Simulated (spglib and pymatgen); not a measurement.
# MnAlF5 in Cmcm

Space group Cmcm (No. 63); a = 3.5811 Å, b = 9.8861 Å, c = 9.4793 Å, α = β = γ = 90.00°

```
atom  site  symmetry       x       y       z
----  ----  --------  ------  ------  ------
Mn      4b     2/m..  0.0000  0.5000  0.0000
Al      4c       m2m  0.0000  0.2051  0.2500
F       4c       m2m  0.0000  0.6929  0.2500
F       8f       m..  0.0000  0.0725  0.1151
F       8f       m..  0.0000  0.3294  0.1159
```

All F atoms are moved by 0.15 Å along [110], the rest is kept.

Question: Which space group has the crystal after this change?

Answer: Monoclinic, point group m (order 2, from 8), Pearson symbol mP14. Sites in one of the equivalent settings:

Space group Pm (No. 6); a = 3.5811 Å, b = 9.4793 Å, c = 5.2573 Å, α = γ = 90.00°, β = 109.91°

```tsv
atom	site	symmetry	x	y	z
Mn	2c	1	0.5000	0.2500	0.0000
Al	1b	m	0.7949	0.5000	0.5899
Al	1a	m	0.2051	0.0000	0.4101
F	1b	m	0.3071	0.5000	0.6426
F	1a	m	0.6929	0.0000	0.4144
F	2c	1	0.0725	0.1349	0.1735
F	2c	1	0.9275	0.3651	0.8836
F	2c	1	0.3294	0.1341	0.6874
F	2c	1	0.6706	0.3659	0.3697
```

Coordinates from mp-28850 of the Materials Project (computed, not measured). By spglib and pymatgen, symprec 0.01 Å.
